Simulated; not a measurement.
**The gap of NaCaF3 (cubic perovskite) (Pm-3m): a ladder of methods and an error budget**

The study climbs from cheap functionals to G0W0 on NaCaF3 (cubic perovskite) (Pm-3m) and then asks what each convergence step is worth.

Calculated with an electronic-structure code; density functionals, hybrids, G0W0, plane waves, PAW.

## Step 1: The structure

It takes space group Pm-3m (No. 221, cubic). Conventional cell: a = 5.374 Å, b = 5.374 Å, c = 5.374 Å, α = 90.00°, β = 90.00°, γ = 90.00°. Nearest to Na lie 12 F at 3.80 Å. Nearest to Ca lie 6 F at 2.69 Å. Nearest to F lie 2 Ca at 2.69 Å. It derives from NaCaBr3. Farther neighbours and most contacts between anions are not listed.

Structure file:

```cif
data_structure
_symmetry_space_group_name_H-M 'P 1'
_symmetry_Int_Tables_number 1
_cell_length_a 5.3737
_cell_length_b 5.3737
_cell_length_c 5.3737
_cell_angle_alpha 90.000
_cell_angle_beta 90.000
_cell_angle_gamma 90.000
_cell_volume 155.18
loop_
_atom_site_label
_atom_site_type_symbol
_atom_site_fract_x
_atom_site_fract_y
_atom_site_fract_z
_atom_site_occupancy
Na1 Na 0.00000 0.00000 0.00000 1
Ca2 Ca 0.50000 0.50000 0.50000 1
F3 F 0.50000 0.50000 0.00000 1
F4 F 0.50000 0.00000 0.50000 1
F5 F 0.00000 0.50000 0.50000 1
```

The start is a generated structure, not a measured one. The default PAW set here is soft_2. Its files were made with PBE.

## Step 2: Relaxing the structure

Gaps follow bond lengths, so the structure is brought to rest first.

This step: DFT, PBE-D3(BJ), plane waves, PAW.

input.yaml reads:

```yaml
crystal:
  lattice:
    - [5.3737414632, 0.0, 0.0]
    - [0.0, 5.3737414632, 0.0]
    - [0.0, 0.0, 5.3737414632]
  atoms:
    - { symbol: Na, position: [0.0, 0.0, 0.0] }
    - { symbol: Ca, position: [0.5, 0.5, 0.5] }
    - { symbol: F, position: [0.5, 0.5, 0.0] }
    - { symbol: F, position: [0.5, 0.0, 0.5] }
    - { symbol: F, position: [0.0, 0.5, 0.5] }
kpoints:
  mp_grid: { grid: [4, 4, 4] }
hamiltonian:
  xc: pbe
  dispersion: d3bj
scf:
  occupations: { method: fermi_dirac, width: 0.02 }
relax:
  f_tol: 0.01
  max_steps: 100
  cell: {}
```

The run is started by

```sh
$ dft run input.yaml --threads 4 --pin off --max-ram 17510MiB --backend cpu --events-out ev --progress --plain --runs-dir out
```

Numbers of over 12 decimals in the logs are rounded to 6 here.

Log:

```text
Engine: dft, aarch64-unknown-linux-gnu
Pseudopotentials: kind: paw
Pseudopotential: Na, paw, valence charge 9, recommended cutoff 420 eV (normal), Na.paw
Pseudopotential: Ca, paw, valence charge 10, recommended cutoff 420 eV (normal), Ca.paw
Pseudopotential: F, paw, valence charge 7, recommended cutoff 420 eV (normal), F.paw
Functional definition: PBE
  parameter kappa = 0.804
  parameter beta = 0.066725
  exchange = pbe_x(kappa = kappa, mu = beta*pi^2/3)
  correlation = pbe_c(beta = beta)
Crystal: 5 atoms, lattice volume = 155.178 Å³
Basis set: ecut = 420 eV, 2969 PW (Γ), exchange–correlation on 72×72×72 points (8 copies of the dense FFT grid, shifted against one another)
Bands: 25, of which v1, the nominal top of the filled ones, is band 20 counted from 1 (19 counted from 0)
Symmetry: 48 space group operations
Space group: Pm-3m (ITA 221), of the structure as read, at distance tolerance 5.4e-5 Å
k-points: 10 of 64
Non-local potential: Na, projectors of the file, l = 0: 3, l = 1: 2, l = 2: 1
Non-local potential: Ca, projectors of the file, l = 0: 3, l = 1: 2, l = 2: 2
Non-local potential: F, projectors of the file, l = 0: 2, l = 1: 2, l = 2: 1
PAW form: soft (Blöchl's): semilocal exchange-correlation on the pseudo side does not see the compensation charge
PAW one-centre angular grid: Na, 110 points (default); XC on 64 Gauss nodes
PAW one-centre angular grid: Ca, 110 points (default); XC on 64 Gauss nodes
PAW one-centre angular grid: F, 110 points (default); XC on 64 Gauss nodes
Initial density: superposition of atomic densities (neutral atoms: chi_scale 0, normalization atom), corrected by the library's trained network
Initial wavefunctions: pseudopotential atomic-orbital guess
Functional: x = pbe(κ = 0.804, μ = 0.219515), c = pbe(β = 0.066725)
SCF iter   1: F=—  HF=-5733.914134 eV  |F-HF|=—  |Δ(HF+E_count)|=         —  Δρ=4.46e-3  dr2=3.39e-2  ethr=1.77e-3  ⟨swp⟩=10.1  Hψ=1544  notcnv=0
preconditioner: auto → Resta (q_TF=auto, 2.177 Å⁻¹)  ε∞=2.1  [insulator: Δε(μ)=3.726 eV  Ē_g=16.870 eV  σ=0.020 eV  W_gap=1.00  n_scr=26 (ndim 8)  ℏωp=17.9 eV  f_vac=0.411  D(μ)=0.00/eV (n_scr^D=0)  ε∞_Penn≈2.1]
SCF iter   2: F=—  HF=-5733.910370 eV  |F-HF|=—  |Δ(HF+E_count)|=   3.76e-3  Δρ=3.39e-3  dr2=9.02e-3  ethr=8.49e-5  ⟨swp⟩=2.1  Hψ=492  notcnv=0  defer=10
SCF iter   3: F=—  HF=-5733.908536 eV  |F-HF|=—  |Δ(HF+E_count)|=   1.83e-3  Δρ=6.78e-4  dr2=1.07e-3  ethr=2.26e-5  ⟨swp⟩=2.0  Hψ=373  notcnv=0  defer=10
SCF iter   4: F=—  HF=-5733.908555 eV  |F-HF|=—  |Δ(HF+E_count)|=   1.95e-5  Δρ=1.23e-4  dr2=3.92e-5  ethr=2.68e-6  ⟨swp⟩=2.0  Hψ=370  notcnv=0  defer=10
[...]
relax step   5: F+E_penalty+E_count = -5736.94617071 eV  Δ(F+E_penalty+E_count) = -1.634e-1 eV  max|allowed force component| = 6.424e-29 eV/Å  Δτ_max = 0.0000 Å  P = +3.251 GPa  Ω = 80.950 Å³  energy of the carried Pulay correction = +1.461e-1 eV  (7 SCF iters, dr2 threshold 5.00e-7 eV, accepted)
[...]
relax step  10: F+E_penalty+E_count = -5736.96281081 eV  Δ(F+E_penalty+E_count) = +2.737e-3 eV  max|allowed force component| = 1.311e-29 eV/Å  Δτ_max = 0.0000 Å  P = -0.018 GPa  Ω = 85.097 Å³  stress off target by 1.76e-2 GPa  SCF on the basis re-selected at this cell (its energy is not comparable with the rows above)  (7 SCF iters)
basis re-selected at this cell: Δ(F+E_penalty+E_count) = +2.737e-3 eV, ΔP = -0.042 GPa vs the last step (what re-selecting the basis moved, of the pressure what is left beyond the Pulay correction that the steps carried, after the strain that the cell walked since its last selection, with what the two solves' SCF thresholds leave and, on support functions, any second-order correction that the steps lacked; it is no m [...]
SCF converged after 7 iterations
Free energy (F): -5736.962811 eV
Harris-Foulkes:  -5736.962811 eV  (|F-HF|=1.82e-12)
Internal energy: -5736.962811 eV  (E = F + TS)
E sigma→0 (E₀):  -5736.962811 eV
Fermi energy:    2.969595 eV
--- Per-component energies (eV) ---
  E_band       = -506.262240
  E_kinetic    = 1022.211060
  E_local      = -4005.620622  (includes V_loc(G=0)·N_el)
  E_nonlocal   = 398.537033
  E_hartree    = 1456.593012
  E_xc         = -418.490509
  E_vxc        = -531.750269  (∫ρ·V_xc dr)
  E_paw        = -1723.239702  (= ΣΔE_a)
  E_vpaw       = -302.831384  (= ΣTr[D̂ρ^β])
  E_aug_tail   = 0.005965  (compensation charges beyond the density's cutoff)
  E_ewald      = -2466.334050
  E_disp       = -0.624998  (pairwise vdW)
  E_smearing   = -0.000000  (= −TS)
  E_closure    = 0.000000  (closes the sum)
  Σ components = -5736.962811   (vs F -5736.962811, Δ=0.00e0)
--- Forces (eV/Å), atoms counted from 1 ---
  atom   1  Na    -0.00000000     0.00000000     0.00000000
  atom   2  Ca    -0.00000000     0.00000000     0.00000000
  atom   3  F      0.00000000    -0.00000000    -0.00000000
  atom   4  F     -0.00000000    -0.00000000    -0.00000000
  atom   5  F      0.00000000    -0.00000000    -0.00000000
  max |Σ_I F_I| component: 6.90e-30 eV/Å
--- Stress (GPa, compression-positive) ---
       -0.017629      -0.000000       0.000000
       -0.000000      -0.017629       0.000000
        0.000000       0.000000      -0.017629
  P = ⅓ Tr σ = -0.0176 GPa (-0.176 kbar)
--- Relaxed structure (8 steps of the walk, 8 accepted, 2 SCFs on fresh bases) ---
  F+E_penalty+E_count = -5736.96281081 eV   max|allowed force component| = 1.311e-29 eV/Å   (the final SCF, on the basis selected at the relaxed cell)
  cell:  # Å, volume = 85.0970 Å³
    - [4.398502, 0, 0]
    - [0, 4.398502, 0]
    - [0, 0, 4.398502]
  atoms:
    - { symbol: Na, position: [0, 0, 0] }
    - { symbol: Ca, position: [0.5, 0.5, 0.5] }
    - { symbol: F, position: [0.5, 0.5, 0] }
    - { symbol: F, position: [0.5, 0, 0.5] }
    - { symbol: F, position: [0, 0.5, 0.5] }
```

Run time: 5.9 s. Hardware: 4 threads of Arm Neoverse V1, shared host; peak memory 0.41 GiB; 20 s of CPU time.

Step by step:

```csv
step,energy less that of the first step (eV),largest force component (eV/Å),pressure (GPa),volume (Å³)
1,0.0000,0.0000,-7.61,155.18
2,-1.1273,0.0000,-8.30,133.57
3,-2.1435,0.0000,-7.55,114.07
4,-2.8738,0.0000,-4.55,96.57
5,-3.0372,0.0000,3.25,80.95
6,-3.0665,0.0000,-0.60,86.80
7,-3.0710,0.0000,-0.03,85.78
8*,-3.0540,0.0000,-0.42,85.78
9,-3.0566,0.0000,0.02,85.10
10*,-3.0538,0.0000,-0.02,85.10
```

Relaxation steps marked * repeat the geometry before them on a plane-wave basis chosen anew for their cell, so energy and pressure can jump there.

Forces are held to the 48 operations that the run works with; a distortion that breaks them can't arise in this run.

```csv
cell as run,before,after,change
a (Å),5.374,4.399,-18.1 %
b (Å),5.374,4.399,-18.1 %
c (Å),5.374,4.399,-18.1 %
volume (Å³/atom),31.04,17.02,-45.2 %
```

The relaxed structure:

```xyz
5
Lattice="4.3985 0.0000 0.0000 0.0000 4.3985 0.0000 0.0000 0.0000 4.3985" Properties=species:S:1:pos:R:3 pbc="T T T"
Na    0.0000    0.0000    0.0000
Ca    2.1993    2.1993    2.1993
F     2.1993    2.1993    0.0000
F     2.1993    0.0000    2.1993
F     0.0000    2.1993    2.1993
```

## Step 3: PBE bands

Levels along a band path, at the cheap level, show where the edges lie and whether the meshes to come will hold them.

This step: DFT, PBE, plane waves, PAW.

input.yaml reads:

```yaml
crystal:
  lattice:
    - [4.3985019504, 0.0, 0.0]
    - [0.0, 4.3985019504, 0.0]
    - [0.0, 0.0, 4.3985019504]
  atoms:
    - { symbol: Na, position: [0.0, 0.0, 0.0] }
    - { symbol: Ca, position: [0.5, 0.5, 0.5] }
    - { symbol: F, position: [0.5, 0.5, 0.0] }
    - { symbol: F, position: [0.5, 0.0, 0.5] }
    - { symbol: F, position: [0.0, 0.5, 0.5] }
kpoints:
  mp_grid: { grid: [6, 6, 6] }
  band_path:
    path:
      - [[0.0, 0.0, 0.0], [0.0, 0.5, 0.0], [0.5, 0.5, 0.0], [0.0, 0.0, 0.0], [0.5, 0.5, 0.5], [0.0, 0.5, 0.0]]
      - [[0.5, 0.5, 0.5], [0.5, 0.5, 0.0]]
    npoints: 10
hamiltonian:
  xc: pbe
scf:
  occupations: { method: fermi_dirac, width: 0.02 }
  n_extra_bands: 5
output:
  eigenvalues: true
  forces: true
  stress: true
  write_density: true
  write_potential: true
  elf: true
  volumetric_format: npy
```

Log:

```text
[...]
Crystal: 5 atoms, lattice volume = 85.097 Å³
Basis set: ecut = 420 eV, 1743 PW (Γ), exchange–correlation on 60×60×60 points (8 copies of the dense FFT grid, shifted against one another)
Bands: 25, of which v1, the nominal top of the filled ones, is band 20 counted from 1 (19 counted from 0)
Symmetry: 48 space group operations
[...]
k-points: 20 of 216
[...]
SCF iter   1: F=—  HF=-5736.336333 eV  |F-HF|=—  |Δ(HF+E_count)|=         —  Δρ=6.28e-4  dr2=2.13e-4  ethr=1.77e-3  ⟨swp⟩=8.9  Hψ=2932  notcnv=0
[...]
SCF iter   6: F=-5736.338234 eV  HF=-5736.338234 eV  |F-HF|=4.47e-9  |Δ(HF+E_count)|=   3.25e-7  Δρ=2.39e-6  dr2=7.01e-9  ethr=2.50e-10  ⟨swp⟩=11.1  Hψ=3237  notcnv=0
SCF 1 converged in 6 iterations: F = -5736.338234 eV  dr2 = 7.01e-9
[...]
NSCF: frozen V_eff on 62 k-points
SCF converged after 6 iterations
Free energy (F): -5736.338234 eV
[...]
Internal energy: -5736.338234 eV  (E = F + TS)
E sigma→0 (E₀):  -5736.338234 eV
Fermi energy:    2.974537 eV
[...]
--- Stress (GPa, compression-positive) ---
        1.123104       0.000000       0.000000
        0.000000       1.123104       0.000000
        0.000000       0.000000       1.123104
  P = ⅓ Tr σ = 1.1231 GPa (11.231 kbar)
--- Band table (eV; the first three rows and the last of 20) ---
  k-point 0: bands = [... 16 lower, 0.0076, 0.2514, 0.2514, 0.2514, 5.4792, 9.8382, 9.8382, 9.8382, ... 1 higher]
  k-point 1: bands = [... 16 lower, -0.0216, -0.0190, 0.2324, 0.2324, 5.8140, 9.8712, 9.9441, 9.9441, ... 1 higher]
  k-point 2: bands = [... 16 lower, -0.1594, -0.0726, 0.2088, 0.2088, 6.6740, 9.5043, 9.9394, 10.1429, ... 1 higher]
  k-point 19: bands = [... 16 lower, -0.9550, 0.4127, 0.4127, 0.4127, 8.8244, 10.3500, 10.3500, 10.3500, ... 1 higher]
```

The job ended after 1.5 s (4 threads; peak memory 0.36 GiB; 5.3 s of CPU time).

The column dr2 measures how far the density is from self-consistency, as an energy; F and HF (Harris–Foulkes) agree once it is small.

This step gave:

```yaml
pressure: 1.123 GPa
filled_bands: 20
gap: 5.067 eV
valence_top_at: R
conduction_bottom_at: Γ
least_direct_gap: 5.228 eV
```

The gap is indirect, with the least direct gap 0.16 eV higher.

Electronic bands along the path, in eV, zero at the top of the highest nominally filled band:

```csv
point,band 17,band 18,band 19,band 20,band 21,band 22,band 23,band 24
Γ,-0.41,-0.16,-0.16,-0.16,5.07,9.43,9.43,9.43
halfway,-0.50,-0.46,-0.19,-0.19,5.78,9.49,9.63,9.63
X,-0.71,-0.51,-0.21,-0.21,7.13,8.02,9.56,9.82
halfway,-0.70,-0.55,-0.31,-0.17,7.52,8.62,9.82,9.84
M,-0.69,-0.69,-0.41,-0.01,8.14,9.49,9.49,10.08
halfway,-0.55,-0.54,-0.26,-0.24,6.40,9.57,9.69,9.75
Γ,-0.41,-0.16,-0.16,-0.16,5.07,9.43,9.43,9.43
halfway,-0.88,-0.28,-0.28,-0.21,6.93,9.71,9.80,9.80
R,-1.37,0.00,0.00,0.00,8.41,9.94,9.94,9.94
halfway,-0.92,-0.26,-0.23,-0.14,7.81,9.14,9.90,10.07
X,-0.71,-0.51,-0.21,-0.21,7.13,8.02,9.56,9.82
jump to R,-1.37,0.00,0.00,0.00,8.41,9.94,9.94,9.94
halfway,-0.94,-0.18,-0.18,0.00,8.24,9.74,9.74,10.62
M,-0.69,-0.69,-0.41,-0.01,8.14,9.49,9.49,10.08
```

Valence density in the ac plane at fractional y = 0.500, with atoms of Ca and F within 0.2 Å of it. It is the smooth field of the valence electrons, not physical close to the nuclei.

Ten even steps from '0' (0 e/Å³) to '9' (12 e/Å³), each cell a mean:
```
00000157300000
00000012100000
00000000000000
00000000000000
10000011100000
52000134210013
95100245410027
73000244310015
21000022100001
00000000000000
00000000000000
00000001000000
00000135200000
00000279510000
```
Columns run along a (4.4 Å), rows up along c (4.4 Å). Atoms in or near the plane, at fractional coordinates: Ca at (0.50, 0.50), F at (0.50, 0.00), F at (0.00, 0.50).

ELF in the ac plane at fractional y = 0.500, with atoms of Ca and F within 0.2 Å of it. It is the smooth field of the valence electrons, not physical close to the nuclei.

Ten even steps from '_' (0.01) to '@' (0.84), each cell a mean:
```
______--##@@%%##@@@@**::____
______..++%%@@@@@@##--______
::..____..--====--::______::
**++::____..::::::______--**
@@%%++....**%%@@%%==__::##@@
%%@@##::==@@@@@@@@%%::--@@@@
**%%%%::++@@@@%%@@@@::==@@##
##@@%%::==@@@@@@@@%%::==@@%%
@@@@**..::%%@@@@@@**..--%%@@
####--____::==++==..__..++##
==--______..::::::..____..--
________--**%%%%##++::______
______--##@@@@%%@@%%++..____
______==##@@##**%%@@**::____
```
Columns run along a (4.4 Å), rows up along c (4.4 Å). Atoms in or near the plane, at fractional coordinates: Ca at (0.50, 0.50), F at (0.50, 0.00), F at (0.00, 0.50).

## Step 4: r2SCAN

r2SCAN sits between gradient functionals and hybrids in what it does to gaps, at little more than semilocal cost.

This step: DFT, r2SCAN, plane waves, PAW.

input.yaml, the sections that differ from step 3:

```yaml
kpoints:
  mp_grid: { grid: [6, 6, 6] }
  band_path:
    path: [[0.0, 0.0, 0.0], [0.0, 0.5, 0.0], [0.5, 0.5, 0.0], [0.5, 0.5, 0.5]]
    npoints: 1
hamiltonian:
  xc: r2scan
scf:
  occupations: { method: fixed }
  n_extra_bands: 5
# crystal, output: as in step 3
```

Log:

```text
[...]
Crystal: 5 atoms, lattice volume = 85.097 Å³
Basis set: ecut = 500 eV, 2109 PW (Γ), exchange–correlation on 144×144×144 points (64 copies of the dense FFT grid, shifted against one another)
Bands: 25, of which v1, the nominal top of the filled ones, is band 20 counted from 1 (19 counted from 0)
Symmetry: 48 space group operations
[...]
k-points: 20 of 216
[...]
k-point 0: bands = [... 16 lower, -0.5625, -0.3055, -0.3055, -0.3055, 5.7375, 10.0948, 10.0948, 10.0948, ... 1 higher]
  k-point 1: bands = [... 16 lower, -0.5889, -0.5717, -0.3244, -0.3244, 6.0715, 10.1290, 10.2031, 10.2031, ... 1 higher]
  k-point 2: bands = [... 16 lower, -0.7232, -0.6408, -0.3485, -0.3485, 6.9429, 9.7753, 10.1996, 10.4081, ... 1 higher]
  k-point 19: bands = [... 16 lower, -1.4932, -0.1535, -0.1535, -0.1535, 9.3478, 10.6073, 10.6073, 10.6073, ... 1 higher]
[key lines of the parts left out:]
SCF converged after 7 iterations
Free energy (F): -5748.301402 eV
Fermi energy:    -0.153496 eV
P = ⅓ Tr σ = -0.6012 GPa (-6.012 kbar)
```

The job ended after 2.8 s (4 threads; peak memory 0.56 GiB).

Numbers from this step:

```yaml
pressure: -0.6012 GPa
gap: 5.891 eV
valence_top_at: R
conduction_bottom_at: Γ
least_direct_gap: 6.043 eV
```

The gap stands +0.82 eV against PBE.

## Step 5: HSE06

The screened hybrid is the usual rung above semilocal functionals: a quarter of exact exchange, cut off beyond a few ångström.

This step: DFT, HSE06, plane waves, PAW.

Edit input.yaml of step 4 so:

```diff
@@ -12,3 +12,3 @@
 kpoints:
-  mp_grid: { grid: [6, 6, 6] }
+  mp_grid: { grid: [4, 4, 4] }
   band_path:
@@ -17,3 +17,3 @@
 hamiltonian:
-  xc: r2scan
+  xc: hse06
 scf:
@@ -23,4 +23,2 @@
   eigenvalues: true
-  forces: true
-  stress: true
   write_density: true
```

Log:

```text
[...]
davidson cushion auto → on  (no smearing: the cushion is to keep the highest requested band from converging to the state above it; pin scf.eigensolver.cushion to override)
Crystal: 5 atoms, lattice volume = 85.097 Å³
Basis set: ecut = 420 eV, 1743 PW (Γ)
Bands: 25, of which v1, the nominal top of the filled ones, is band 20 counted from 1 (19 counted from 0)
Symmetry: 48 space group operations
[...]
k-points: 10 of 64
[...]
Fermi energy:    -1.165388 eV
[...]
--- Band table (eV; the first three rows and the last of 10) ---
  k-point 0: bands = [... 16 lower, -1.5947, -1.3506, -1.3506, -1.3506, 5.8963, 10.7765, 10.7765, 10.7765, ... 1 higher]
  k-point 1: bands = [... 16 lower, -1.6901, -1.6473, -1.3850, -1.3850, 6.6149, 10.7482, 10.8609, 10.9762, ... 1 higher]
  k-point 2: bands = [... 16 lower, -1.8876, -1.6990, -1.4028, -1.4028, 8.0004, 8.9093, 10.9503, 11.1496, ... 1 higher]
  k-point 9: bands = [... 16 lower, -2.6032, -1.1654, -1.1654, -1.1654, 9.3330, 11.0979, 11.0979, 11.0979, ... 1 higher]
[key lines of the parts left out:]
Free energy (F): -5736.786949 eV
```

Run time: 17 s. Hardware: 4 threads; peak memory 1.3 GiB.

Numbers from this step:

```
gap                  : 7.062 eV
valence top at       : R
conduction bottom at : Γ
least direct gap     : 7.247 eV
```

The gap stands +2.00 eV against PBE.

## Step 6: G0W0, 4×4×4 mesh, 64 empty bands, screening to 48 eV

G0W0 replaces the xc potential by the self-energy, built once from these orbitals. Only a window of levels is corrected, while the sums run over the empty bands that the input names.

This step: G0W0 on PBE, plane waves, PAW.

input.yaml reads:

```yaml
crystal:
  lattice:
    - [4.3985019504, 0.0, 0.0]
    - [0.0, 4.3985019504, 0.0]
    - [0.0, 0.0, 4.3985019504]
  atoms:
    - { symbol: Na, position: [0.0, 0.0, 0.0] }
    - { symbol: Ca, position: [0.5, 0.5, 0.5] }
    - { symbol: F, position: [0.5, 0.5, 0.0] }
    - { symbol: F, position: [0.5, 0.0, 0.5] }
    - { symbol: F, position: [0.0, 0.5, 0.5] }
kpoints:
  mp_grid: { grid: [4, 4, 4] }
hamiltonian:
  xc: pbe
scf:
  occupations: { method: fixed }
gw:
  n_empty_bands: 64
  ecut_chi: 48
  qp_bands: [v2, c2]
  qp_kpoints: band_edges
  screening: { model: contour_deformation }
```

Log:

```text
[...]
Crystal: 5 atoms, lattice volume = 85.097 Å³
Basis set: ecut = 420 eV, 1743 PW (Γ)
Bands: 25, of which v1, the nominal top of the filled ones, is band 20 counted from 1 (19 counted from 0)
Symmetry: 48 space group operations
[...]
k-points: 10 of 64
[...]
2    20      0.2030   -31.5672     5.3574   -23.8098  0.7929    -2.2843    -2.1969  root
[...]
9    19      0.4131   -31.3223     5.3137   -23.5767  0.7920    -2.1098    -2.0189  root
     9    20      0.4131   -31.3223     5.3137   -23.5767  0.7920    -2.1098    -2.0189  root
     9    21      8.8254    -2.6511    -2.6792    -6.9069  0.8900    10.4234    10.4019  root
     9    22     10.3502    -9.1803    -3.1777   -14.9954  0.8533    13.0774    12.9875  root
[key lines of the parts left out:]
SCF converged after 6 iterations
Free energy (F): -5736.336936 eV
Fermi energy:    0.413086 eV
```

The job ended after 5.8 s (4 threads; peak memory 0.36 GiB).

Numbers from this step:

| Item | Value |
| --- | --- |
| bands summed | 84 |
| RPA ε∞ on this mesh (eigenvalues) | 1.885, 1.885, 1.885 |
| plane waves in the screening matrix | 81 |
| G0W0 gap on the mesh | 8.759 eV |
| k of the valence top | -0.5, -0.5, -0.5 |
| k of the conduction bottom | 0, 0, 0 |
| starting gap on the mesh | 5.067 eV |
| least direct G0W0 gap on the computed points | 8.870 eV |

The gap on the mesh goes from 5.07 eV to 8.76 eV, a correction of +3.69 eV. Between the two edge states, bare exchange in place of the xc potential would open the gap by 11.55 eV, and correlation takes back 7.86 eV.

[end of part 1 of 2]

[Paths, hosts, dates, memory and timing lines, banners, echoed tables and standing remarks are left out of the program output.]

[Logs are printed without paths, hosts, clocks, repeated set-up lines and the standing remarks that a program may print on its own settings, such as how far it seeks lower states.]

[Runs of the session that timed out or met a known fault of the program may be left out.]

[Cells called generated may have been cut or substituted from an entry of the Crystallography Open Database or the Materials Project.]

[Hosts, paths, dates, database ids (printed as entryN), source tags and the programs' standing remarks are cut or masked in the printed files.]
